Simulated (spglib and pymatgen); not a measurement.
Film: K2LiBiCl6, Fm-3m (No. 225), a = b = c = 10.5498 Å, α = β = γ = 90.00°.

Substrate: Si, Fd-3m, origin choice 1 (No. 227), a = b = c = 5.4437 Å, α = β = γ = 90.00°; face (110).

Task: Find a small coincidence cell for low-index faces of K2LiBiCl6 on Si (110), and its misfit.

Result: This is not unique; one that fits is lattice matching after Zur and McGill, cells up to 250 Å², about 3 % in length and 1 % in angle, strain as put on the film; geometry alone, chemistry at the interface ignored.

```
film face  film meshes  substrate meshes  area (Å²)  side 1 (Å)  side 2 (Å)  angle (°)  strain 1 (%)  strain 2 (%)
---------  -----------  ----------------  ---------  ----------  ----------  ---------  ------------  ------------
(001)             none                 –          –           –           –          –             –             –
(110)                3                11      230.5       12.77       18.05       90.0          -1.2          -1.2
(111)             none                 –          –           –           –          –             –             –
(211)             none                 –          –           –           –          –             –             –
```

Si: Coordinates from mp-149 of the Materials Project (computed, not measured).

The structure is the DFT-relaxed one (GGA, GGA+U or r2SCAN) of Materials Project entry mp-1110869. Worked out with spglib and pymatgen to 0.01 Å.
